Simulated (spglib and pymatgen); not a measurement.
Data:

```yaml
crystal:
  lattice:
    - [0.00000, 5.17266, 5.17266]
    - [5.17266, 0.00000, 5.17266]
    - [5.17266, 5.17266, 0.00000]
  atoms:
    - { symbol: Fe, position: [0.12500, 0.12500, 0.62500] }
    - { symbol: Fe, position: [0.12500, 0.62500, 0.12500] }
    - { symbol: Fe, position: [0.12500, 0.12500, 0.12500] }
    - { symbol: Fe, position: [0.62500, 0.12500, 0.12500] }
    - { symbol: F, position: [0.18644, 0.81356, 0.81356] }
    - { symbol: F, position: [0.06356, 0.43644, 0.06356] }
    - { symbol: F, position: [0.81356, 0.18644, 0.18644] }
    - { symbol: F, position: [0.43644, 0.06356, 0.43644] }
    - { symbol: F, position: [0.81356, 0.18644, 0.81356] }
    - { symbol: F, position: [0.06356, 0.06356, 0.43644] }
    - { symbol: F, position: [0.18644, 0.81356, 0.18644] }
    - { symbol: F, position: [0.43644, 0.43644, 0.06356] }
    - { symbol: F, position: [0.81356, 0.81356, 0.18644] }
    - { symbol: F, position: [0.43644, 0.06356, 0.06356] }
    - { symbol: F, position: [0.18644, 0.18644, 0.81356] }
    - { symbol: F, position: [0.06356, 0.43644, 0.43644] }
```

Question: Reduce this cell to its standard setting and name the space group.

Answer: Cubic, point group m-3m, Pearson symbol cF64; the primitive cell holds 16 atoms. Sites, in one of the equivalent choices of origin:

Space group Fd-3m, origin choice 1 (No. 227); a = 10.345 Å, b = 10.345 Å, c = 10.345 Å, α = 90.00°, β = 90.00°, γ = 90.00°

```csv
atom,site,symmetry,x,y,z
Fe,16d,.-3m,0.6250,0.6250,0.6250
F,48f,2.mm,0.0000,0.0000,0.3136
```

Structure: Materials Project mp-559450, relaxed with DFT. By spglib and pymatgen, symprec 0.01 Å.
